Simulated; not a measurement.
# Sb2Se3 (Antimonselite): the dielectric response by several routes

How strongly does Sb2Se3 (Antimonselite) screen? Routes: perturbation theory, a sum over states and the RPA step of G0W0.

Program: an electronic-structure code. Level of theory: linear response on PBE, plane waves, PAW. Results are calculated unless marked as measured.

In doubt: the program warns that the response may not be converged on this k-mesh (step 2), which bears on dielectric and field responses.

**1. The starting structure**

Symmetry: Pnma, No. 62, orthorhombic system. The conventional cell has a = 11.770 Å, b = 3.962 Å, c = 11.620 Å, α = 90.00°, β = 90.00°, γ = 90.00°. Sb has 6 Se at 2.66 to 3.26 Å nearest. Nearest to Sb lie 5 Se at 2.58 to 2.98 Å. Nearest to Se lie 5 Sb at 2.58 to 3.22 Å. Nearest to Se lie 3 Sb at 2.66 to 3.26 Å. Nearest to Se lie 3 Sb at 2.66 to 2.78 Å. Farther neighbours and most contacts between anions are not listed.

The cell and positions come from the Crystallography Open Database and are kept as given unless a step says otherwise. Spin-orbit coupling is left out unless a step names it. The default PAW set here is soft_2. Its files were made with PBE.

**2. Response to a homogeneous field**

ε∞ sets how strongly the crystal screens. Perturbation theory gives it with local fields and without a sum over empty bands.

This step: dielectric response by perturbation theory, PBE, plane waves, PAW.

input.yaml reads:

```yaml
crystal:
  lattice:
    - [11.77, 0.0, 0.0]
    - [0.0, 3.962, 0.0]
    - [0.0, 0.0, 11.62]
  atoms:
    - { symbol: Sb, position: [0.0305, 0.25, 0.328] }
    - { symbol: Sb, position: [0.9695, 0.75, 0.672] }
    - { symbol: Sb, position: [0.4695, 0.75, 0.828] }
    - { symbol: Sb, position: [0.5305, 0.25, 0.172] }
    - { symbol: Sb, position: [0.1478, 0.75, 0.0397] }
    - { symbol: Sb, position: [0.8522, 0.25, 0.9603] }
    - { symbol: Sb, position: [0.3522, 0.25, 0.5397] }
    - { symbol: Sb, position: [0.6478, 0.75, 0.4603] }
    - { symbol: Se, position: [0.0534, 0.25, 0.8732] }
    - { symbol: Se, position: [0.9466, 0.75, 0.1268] }
    - { symbol: Se, position: [0.4466, 0.75, 0.3732] }
    - { symbol: Se, position: [0.5534, 0.25, 0.6268] }
    - { symbol: Se, position: [0.1302, 0.75, 0.4434] }
    - { symbol: Se, position: [0.8698, 0.25, 0.5566] }
    - { symbol: Se, position: [0.3698, 0.25, 0.9434] }
    - { symbol: Se, position: [0.6302, 0.75, 0.0566] }
    - { symbol: Se, position: [0.2132, 0.25, 0.1935] }
    - { symbol: Se, position: [0.7868, 0.75, 0.8065] }
    - { symbol: Se, position: [0.2868, 0.75, 0.6935] }
    - { symbol: Se, position: [0.7132, 0.25, 0.3065] }
kpoints:
  mp_grid: { grid: [2, 6, 2] }
hamiltonian:
  xc: pbe
scf:
  occupations: { method: fixed }
dielectric: {}
```

Started as:

```bash
$ dft run input.yaml --threads 32 --pin off --max-ram 82944MiB --backend cuda --events-out ev --progress --plain --runs-dir out --devices 1 --max-vram 78GiB
```

Numbers of over 12 decimals in the logs are rounded to 6 here.

The program printed:

```text
GPUs: using 1 of 1 available (devices: 1).
Engine: dft, aarch64-unknown-linux-gnu
Pseudopotentials: kind: paw
Pseudopotential: Sb, paw, valence charge 15, recommended cutoff 420 eV (normal), Sb.paw
Pseudopotential: Se, paw, valence charge 16, recommended cutoff 420 eV (normal), Se.paw
Functional definition: PBE
  parameter kappa = 0.804
  parameter beta = 0.066725
  exchange = pbe_x(kappa = kappa, mu = beta*pi^2/3)
  correlation = pbe_c(beta = beta)
[...]
Crystal: 20 atoms, lattice volume = 541.872 Å³
Basis set: ecut = 420 eV, 10641 PW (Γ), exchange–correlation on 160×60×160 points (8 copies of the dense FFT grid, shifted against one another)
Bands: 188, of which v1, the nominal top of the filled ones, is band 156 counted from 1 (155 counted from 0)
Symmetry: 8 space group operations
k-points: 16 of 24 (irreducible under 1 space group operation, time reversal used)
Non-local potential: Sb, projectors of the file, l = 0: 2, l = 1: 2, l = 2: 2, l = 3: 2
Non-local potential: Se, projectors of the file, l = 0: 2, l = 1: 2, l = 2: 3, l = 3: 1
PAW form: soft (Blöchl's): semilocal exchange-correlation on the pseudo side does not see the compensation charge
PAW one-centre angular grid: Sb, 590 points (default); XC on 64 Gauss nodes
PAW one-centre angular grid: Se, 590 points (default); XC on 64 Gauss nodes
Initial density: superposition of atomic densities (neutral atoms: chi_scale 0, normalization atom), corrected by the library's trained network
Initial wavefunctions: pseudopotential atomic-orbital guess
[...]
Functional: x = pbe(κ = 0.804, μ = 0.219515), c = pbe(β = 0.066725)
SCF iter   1: F=—  HF=-117509.682823 eV  |F-HF|=—  |Δ(HF+E_count)|=         —  Δρ=1.44e-3  dr2=2.48e-2  ethr=1.77e-3  ⟨swp⟩=5.0  Hψ=9263  notcnv=0  defer=457
preconditioner: auto → Resta (q_TF=auto, 2.488 Å⁻¹)  ε∞=4.2  [insulator: Δε(μ)=1.045 eV  Ē_g=9.371 eV  n_scr=142 (ndim 8)  ℏωp=16.9 eV  f_vac=0.052  ε∞_Penn≈4.2]
SCF iter   2: F=—  HF=-117509.678636 eV  |F-HF|=—  |Δ(HF+E_count)|=   4.19e-3  Δρ=8.04e-4  dr2=3.93e-3  ethr=7.93e-6  ⟨swp⟩=3.6  Hψ=5959  notcnv=0  defer=476
[...]
SCF iter  12: F=-117509.681946 eV  HF=-117509.681946 eV  |F-HF|=1.46e-11  |Δ(HF+E_count)|=  2.91e-11  Δρ=4.28e-8  dr2=1.51e-11  ethr=1.00e-12  ⟨swp⟩=3.0  Hψ=6527  notcnv=0
SCF 1 converged in 12 iterations: F = -117509.681946 eV  dr2 = 1.51e-11
  greatest PAW one-centre occupation: 1.000 electrons in one spin orbital (limit 2), on the Se atom at site 11 (counted from 0), in its partial waves of l = 2
the response reads at least the filled bands of the reference SCF and the lowest empty band at each k-point, and that SCF's band table does not vouch for those bands. The notice of the band table in this run's record says why
[...]
DFPT response loops at Γ: preconditioner auto → Resta (q_TF=auto, 2.488 Å⁻¹)  ε∞=7.7 (no band partly filled); β = 1.00, the filter's whole step (`scf.mixing.beta` (0.50) is not read by the response loops at its default; to damp them type it under 1.00, their step now; it binds the ground state too); Broyden in place of MSR1
── the response to a field inside a basis, on 6×14×6 k-points: an SCF that follows is theirs, and a resumed run solves both again ──
[...]
Bands: 157, of which v1, the nominal top of the filled ones, is band 156 counted from 1 (155 counted from 0)
k-points: 63 of 504
[...]
Eigensolver: Dense (63 Hₖ)
SCF iter   1: F=—  HF=-117509.246535 eV  |F-HF|=—  |Δ(HF+E_count)|=         —  Δρ=4.65e-4  dr2=6.11e-4  ethr=1.00e-1
preconditioner: auto → Resta (q_TF=auto, 2.488 Å⁻¹)  ε∞=7.0  [insulator: Δε(μ)=1.047 eV  Ē_g=6.888 eV  n_scr=142 (ndim 8)  ℏωp=16.9 eV  f_vac=0.054  ε∞_Penn≈7.0]
SCF iter   2: F=—  HF=-117509.246486 eV  |F-HF|=—  |Δ(HF+E_count)|=   4.95e-5  Δρ=2.42e-4  dr2=1.77e-4  ethr=1.96e-7
SCF iter   3: F=—  HF=-117509.246547 eV  |F-HF|=—  |Δ(HF+E_count)|=   6.13e-5  Δρ=6.65e-5  dr2=1.94e-5  ethr=5.67e-8
SCF iter   4: F=—  HF=-117509.246556 eV  |F-HF|=—  |Δ(HF+E_count)|=   8.75e-6  Δρ=1.74e-5  dr2=2.73e-6  ethr=6.23e-9
SCF iter   5: F=—  HF=-117509.246557 eV  |F-HF|=—  |Δ(HF+E_count)|=   1.08e-6  Δρ=6.20e-6  dr2=3.27e-7  ethr=8.75e-10
SCF iter   6: F=-117509.246557 eV  HF=-117509.246557 eV  |F-HF|=1.41e-8  |Δ(HF+E_count)|=   2.84e-7  Δρ=1.66e-6  dr2=3.27e-8  ethr=1.05e-10
SCF 1 converged in 6 iterations: F = -117509.246557 eV  dr2 = 3.27e-8
[...]
DFPT response loops at Γ: preconditioner auto → Resta (q_TF=auto, 2.488 Å⁻¹)  ε∞=7.6 (no band partly filled); β = 1.00, the filter's whole step (`scf.mixing.beta` (0.50) is not read by the response loops at its default; to damp them type it under 1.00, their step now; it binds the ground state too); Broyden in place of MSR1
WARN: field response: inside a basis, on 6×14×6 points, no mesh in reach settles it: take ε∞, Z* and everything formed from them with what they may err, as stated (eps_inf_uncertainty, zstar_uncertainty_e), and compare with field_mesh: kpoints on a denser kpoints.mp_grid
SCF converged after 12 iterations
Free energy (F): -117509.681946 eV
Harris-Foulkes:  -117509.681946 eV  (|F-HF|=1.46e-11)
Internal energy: -117509.681946 eV  (E = F + TS)
E sigma→0 (E₀):  -117509.681946 eV
Fermi energy:    8.406954 eV
--- Per-component energies (eV) ---
  E_band       = -5977.836028
  E_kinetic    = 3076.553641
  E_local      = -43010.660770  (includes V_loc(G=0)·N_el)
  E_nonlocal   = -4254.883137
  E_hartree    = 20736.065805
  E_xc         = -2360.922712
  E_vxc        = -1950.884756  (∫ρ·V_xc dr)
  E_paw        = -59528.386503  (= ΣΔE_a)
  E_vpaw       = -1310.085604  (= ΣTr[D̂ρ^β])
  E_aug_tail   = -0.007070  (compensation charges beyond the density's cutoff)
  E_ewald      = -32167.441200
  E_smearing   = -0.000000  (= −TS)
  E_closure    = 0.000000  (closes the sum)
  Σ components = -117509.681946   (vs F -117509.681946, Δ=0.00e0)
--- Band table (eV; the first three rows and the last of 16) ---
[... rows of the band table ...]
--- Dielectric response (ions clamped): 3 representative field directions + reference, inside a basis on a mesh of 504 k-points (Σ response iterations 21) ---
  ε∞ (high-frequency dielectric tensor):
       11.918725     0.000000     0.000000
        0.000000    20.774833     0.000000
        0.000000     0.000000    19.865119
  Born effective charges Z* (e; rows j = field, columns β = displacement):
    site 0:
         1.97188   -0.00000    0.04082
        -0.00000    5.45465   -0.00000
        -1.63514   -0.00000    6.76398
    site 1:
         1.97188   -0.00000    0.04082
         0.00000    5.45465   -0.00000
        -1.63514   -0.00000    6.76398
    site 2:
         1.97188   -0.00000   -0.04082
        -0.00000    5.45465    0.00000
         1.63514   -0.00000    6.76398
    site 3:
         1.97188   -0.00000   -0.04082
        -0.00000    5.45465    0.00000
         1.63514   -0.00000    6.76398
    site 4:
         2.49186    0.00000    0.43117
        -0.00000    7.02048   -0.00000
         0.49862    0.00000    4.09611
    site 5:
         2.49186    0.00000    0.43117
        -0.00000    7.02048   -0.00000
         0.49862   -0.00000    4.09611
    site 6:
         2.49186    0.00000   -0.43117
        -0.00000    7.02048   -0.00000
        -0.49862   -0.00000    4.09611
    site 7:
         2.49186    0.00000   -0.43117
        -0.00000    7.02048   -0.00000
        -0.49862   -0.00000    4.09611
    site 8:
        -1.81151   -0.00000   -1.03637
        -0.00000   -3.82855   -0.00000
        -1.01227   -0.00000   -3.88227
    site 9:
        -1.81151    0.00000   -1.03637
        -0.00000   -3.82855   -0.00000
        -1.01227   -0.00000   -3.88227
    site 10:
        -1.81151    0.00000    1.03637
        -0.00000   -3.82855   -0.00000
         1.01227   -0.00000   -3.88227
    site 11:
        -1.81151   -0.00000    1.03637
        -0.00000   -3.82855   -0.00000
         1.01227   -0.00000   -3.88227
    site 12:
        -1.28769    0.00000   -0.30363
[...]
site 13:
[...]
site 14:
[...]
site 15:
[...]
site 16:
        -1.36455    0.00000    0.02382
        -0.00000   -3.94390   -0.00000
         1.29911   -0.00000   -3.06365
    site 17:
        -1.36455   -0.00000    0.02382
        -0.00000   -3.94390   -0.00000
         1.29911   -0.00000   -3.06365
    site 18:
        -1.36455   -0.00000   -0.02382
        -0.00000   -3.94390   -0.00000
        -1.29911   -0.00000   -3.06365
    site 19:
        -1.36455    0.00000   -0.02382
        -0.00000   -3.94390   -0.00000
        -1.29911   -0.00000   -3.06365
  Z* charge neutrality: 1.136e-1 e pre-enforcement
  solved inside a basis spanned on kpoints, on 6×14×6 k-points, which do not settle them: ε∞ is read to err by 3.1e-1, Z* by 1.4e-1 e (field_mesh: kpoints solves on kpoints); Z* is corrected for what the basis lacks
```

Elapsed: 40 s, on 1 × NVIDIA GB200 (shared by 2 runs) with 32 threads of Arm Neoverse V2, shared host; peak memory 21 GiB; 10 min of CPU time.

The column dr2 measures how far the density is from self-consistency, as an energy; F and HF (Harris–Foulkes) agree once it is small.

This step gave:

```yaml
stated_error_of_eps_infinity: 0.31
```

One over ε∞ averages 0.06, well under the quarter of exact exchange in PBE0, which by this rule of thumb may open the gap too far.

High-frequency dielectric tensor:

```
11.92  0.00  0.00
 0.00 20.77  0.00
 0.00  0.00 19.87
```

Born effective charge (e), principal values of the symmetric part by kind of site:

| atom | atoms with these values | low | middle | high | mean |
| --- | --- | --- | --- | --- | --- |
| Sb1 | 4 | 1.84 | 5.45 | 6.89 | 4.73 |
| Sb5 | 4 | 2.37 | 4.22 | 7.02 | 4.54 |
| Se9 | 4 | -4.30 | -3.83 | -1.39 | -3.17 |
| Se13 | 4 | -4.70 | -3.94 | -1.26 | -3.30 |
| Se17 | 4 | -3.94 | -3.29 | -1.14 | -2.79 |

In full for Sb1:

```
 1.97  0.00  0.04
 0.00  5.45  0.00
-1.64  0.00  6.76
```

**3. Independent-particle spectrum**

The independent-particle spectrum shows where the oscillator strength lies, before excitons and local fields.

This step: independent-particle optics on PBE, plane waves, PAW.

Edit input.yaml of step 2 so:

```diff
@@ -32,2 +32,4 @@
   occupations: { method: fixed }
-dielectric: {}
+  n_extra_bands: 371
+output:
+  optics: { e_range: [0, 25], de: 0.1, sigma: 0.2 }
```

The program printed:

```text
[...]
GPUs: using 1 of 1 available (devices: 1).
[...]
device memory: the entry about to start is reckoned to put 34.9 GiB on a device that reports 157.4 GiB free (of which the cap on the GPU budget leaves the run 78.0 GiB)
GPU FFT provider: cuFFT
GPU libraries: cuBLAS 13.8.1, cuFFT 12.4.0, cuSOLVER 12.3.2
GPU matrix products: emulated (plane waves: as basis.precision tells), large ones in fixed point in workspaces of 1.00 GiB
Crystal: 20 atoms, lattice volume = 541.872 Å³
Basis set: ecut = 420 eV, 10641 PW (Γ)
Bands: 527, of which v1, the nominal top of the filled ones, is band 156 counted from 1 (155 counted from 0)
Symmetry: 8 space group operations
[...]
k-points: 16 of 24
[...]
GPU buffer pool allocated for 172800 grid points (all kernels)
GPU transforms: local potential and band sums: pruned to the plane-wave sphere, on 80×27×80
[...]
SCF iter   1: F=—  HF=-117509.680609 eV  |F-HF|=—  |Δ(HF+E_count)|=         —  Δρ=1.44e-3  dr2=2.49e-2  ethr=1.77e-3  ⟨swp⟩=4.0  Hψ=28165  notcnv=0  defer=5855
[...]
SCF iter  13: F=-117509.682002 eV  HF=-117509.682002 eV  |F-HF|=2.91e-11  |Δ(HF+E_count)|=  1.46e-11  Δρ=3.03e-8  dr2=4.88e-12  ethr=1.00e-12  ⟨swp⟩=13.4  Hψ=74898  notcnv=0
SCF 1 converged in 13 iterations: F = -117509.682002 eV  dr2 = 4.88e-12
[...]
Optics k sum: 0 of 16 k-points
Optics k sum: 1 of 16 k-points
[...]
Optics k sum: 16 of 16 k-points
[...]
SCF converged after 13 iterations
Free energy (F): -117509.682002 eV
[...]
Internal energy: -117509.682002 eV  (E = F + TS)
E sigma→0 (E₀):  -117509.682002 eV
Fermi energy:    8.406958 eV
[...]
--- Band table (eV; the first three rows and the last of 16) ---
[... rows of the band table ...]
```

Elapsed: 37 s, on 1 × NVIDIA GB200 (shared by 2 runs) with 32 threads; peak memory 11 GiB; 3.6 min of CPU time.

This step gave:

- ε∞ without local fields (xx, yy, zz): 15.28, 21.91, 22.29
- electrons in the f-sum (xx, yy, zz): 189.9, 190.1, 190.0
- bands in the explicit sum (the static value is completed to all bands): 527

The sum gives ε∞ = 15.28, 21.91 and 22.29 without local fields.

Independent particles, no local fields, Gaussian width 0.2 eV. The ε₂ by photon energy; read off at these points:

| photon energy (eV) | xx | yy | zz |
| --- | --- | --- | --- |
| 0.50 | 8.1e-5 | 0 | 8.6e-4 |
| 1.00 | 0.633 | 0.201 | 2.92 |
| 1.50 | 6.73 | 13.2 | 14.7 |
| 2.00 | 11.0 | 34.3 | 26.4 |
| 2.40 | 15.7 | 39.9 | 32.6 |
| 2.50 | 17.3 | 39.4 | 34.4 |
| 2.60 | 18.9 | 36.2 | 35.2 |
| 2.90 | 21.0 | 24.6 | 31.5 |
| 3.00 | 20.7 | 22.3 | 29.6 |
| 3.50 | 17.0 | 15.7 | 20.9 |
| 4.00 | 14.5 | 10.8 | 11.5 |
| 4.50 | 12.0 | 8.00 | 7.62 |
| 5.00 | 9.38 | 5.77 | 4.81 |
| 5.50 | 6.63 | 4.40 | 3.16 |
| 6.00 | 5.30 | 4.20 | 2.74 |
| 6.50 | 4.43 | 4.31 | 2.68 |
| 7.00 | 4.24 | 4.00 | 3.01 |
| 7.50 | 4.43 | 3.49 | 3.59 |
| 8.00 | 4.27 | 3.72 | 3.81 |
| 8.50 | 4.66 | 3.53 | 3.67 |
| 9.00 | 4.42 | 3.14 | 3.40 |
| 9.50 | 3.41 | 2.58 | 3.26 |
| 10.00 | 2.76 | 2.22 | 2.77 |
| 10.50 | 2.07 | 1.88 | 2.06 |
| 11.00 | 1.58 | 1.52 | 1.60 |
| 11.50 | 1.25 | 1.30 | 1.28 |
| 12.00 | 1.00 | 1.04 | 1.09 |
| 12.50 | 0.873 | 0.922 | 0.884 |
| 13.00 | 0.715 | 0.758 | 0.761 |
| 13.50 | 0.632 | 0.660 | 0.691 |
| 14.00 | 0.573 | 0.588 | 0.611 |
| 14.50 | 0.532 | 0.553 | 0.543 |
| 15.00 | 0.482 | 0.536 | 0.533 |
| 15.50 | 0.471 | 0.492 | 0.507 |
| 16.00 | 0.447 | 0.488 | 0.489 |
| 16.50 | 0.409 | 0.438 | 0.428 |
| 17.00 | 0.337 | 0.383 | 0.343 |
| 17.50 | 0.271 | 0.300 | 0.272 |
| 18.00 | 0.234 | 0.260 | 0.237 |
| 18.50 | 0.211 | 0.237 | 0.222 |
| 19.00 | 0.195 | 0.219 | 0.203 |
| 19.50 | 0.180 | 0.207 | 0.194 |
| 20.00 | 0.167 | 0.192 | 0.179 |
| 20.50 | 0.155 | 0.179 | 0.166 |
| 21.00 | 0.146 | 0.159 | 0.153 |
| 21.50 | 0.137 | 0.144 | 0.145 |
| 22.00 | 0.129 | 0.133 | 0.138 |
| 22.50 | 0.123 | 0.119 | 0.125 |
| 23.00 | 0.119 | 0.108 | 0.123 |
| 23.50 | 0.109 | 0.105 | 0.113 |
| 24.00 | 0.107 | 0.0969 | 0.104 |
| 24.50 | 0.0991 | 0.0914 | 0.0943 |
| 25.00 | 0.0919 | 0.0843 | 0.0843 |

(Part 1 of 2 ends here.)

[Paths, hosts, dates, memory and timing lines, banners, echoed tables and standing remarks are left out of the program output.]

[Logs are printed without paths, hosts, clocks, repeated set-up lines and the standing remarks that a program may print on its own settings, such as how far it seeks lower states.]

[Runs of the session that timed out or met a known fault of the program may be left out.]

[Cells called generated may have been cut or substituted from an entry of the Crystallography Open Database or the Materials Project.]

[Hosts, paths, dates, database ids (printed as entryN), source tags and the programs' standing remarks are cut or masked in the printed files.]
